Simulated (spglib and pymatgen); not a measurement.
Film: K2TaCuSe4, Fddd, origin choice 1 (No. 70), a = 5.7735 Å, b = 13.8199 Å, c = 24.4356 Å, α = β = γ = 90.00°.

Substrate: ZnO, P6₃mc (No. 186), a = b = 3.2373 Å, c = 5.2221 Å, α = β = 90.00°, γ = 120.00°; face (001).

**Question.** How well do low-index faces of K2TaCuSe4 match ZnO (001)? Give a small common cell within about 3 % in length and 1 % in angle.

**Answer.** Several could match; the one computed here: lattice matching after Zur and McGill, cells up to 250 Å², about 3 % in length and 1 % in angle, strain as put on the film; geometry alone, chemistry at the interface ignored.

```json
[
 {"film face": "(100)", "film meshes": "1", "substrate meshes": "19", "area (Å²)": "172.5", "side 1 (Å)": "14.11", "side 2 (Å)": "14.11", "angle (°)": "60.0", "strain 1 (%)": "+2.1", "strain 2 (%)": "+0.5"},
 {"film face": "(010)", "film meshes": "3", "substrate meshes": "23", "area (Å²)": "208.8", "side 1 (Å)": "5.61", "side 2 (Å)": "37.33", "angle (°)": "85.7", "strain 1 (%)": "-2.9", "strain 2 (%)": "+1.5"},
 {"film face": "(001)", "film meshes": "3", "substrate meshes": "13", "area (Å²)": "118.0", "side 1 (Å)": "5.61", "side 2 (Å)": "21.23", "angle (°)": "82.4", "strain 1 (%)": "-2.9", "strain 2 (%)": "+1.4"},
 {"film face": "(110)", "film meshes": "none", "substrate meshes": "–", "area (Å²)": "–", "side 1 (Å)": "–", "side 2 (Å)": "–", "angle (°)": "–", "strain 1 (%)": "–", "strain 2 (%)": "–"}
]
```

ZnO: Coordinates from mp-2133 of the Materials Project (computed, not measured).

Coordinates from mp-8972 of the Materials Project (computed, not measured). Worked out with spglib and pymatgen to 0.01 Å.
